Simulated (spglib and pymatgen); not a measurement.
## La$_{3}$PbC in Pm-3m

Space group Pm-3m (No. 221); a = b = c = 5.2392 Å, α = β = γ = 90.00°

| atom | site | symmetry | x | y | z |
|---|---|---|---|---|---|
| La | 3c | 4/mm.m | 0.0000 | 0.5000 | 0.5000 |
| Pb | 1a | m-3m | 0.0000 | 0.0000 | 0.0000 |
| C | 1b | m-3m | 0.5000 | 0.5000 | 0.5000 |

In a 2×2×2 supercell of the conventional cell, repeated periodically, the Pb atom at (0.0000, 0.0000, 0.0000) of the first cell is removed; no atom relaxes.

**Question.** Which space group has the crystal after this change?

**Answer.** Cubic, point group m-3m (order 48, from 48), Pearson symbol cP39. Geometry alone; nothing is said of energy. Sites in one of the equivalent settings:

Space group Pm-3m (No. 221); a = b = c = 10.4783 Å, α = β = γ = 90.00°

```
atom  site  symmetry       x       y       z
----  ----  --------  ------  ------  ------
La     12i      m.m2  0.0000  0.2500  0.2500
La     12j      m.m2  0.2500  0.2500  0.5000
Pb      3d    4/mm.m  0.0000  0.0000  0.5000
Pb      3c    4/mm.m  0.0000  0.5000  0.5000
Pb      1b      m-3m  0.5000  0.5000  0.5000
C       8g       .3m  0.2500  0.2500  0.2500
```

Coordinates from mp-10611 of the Materials Project (computed, not measured). (spglib and pymatgen; tolerance 0.01 Å.)
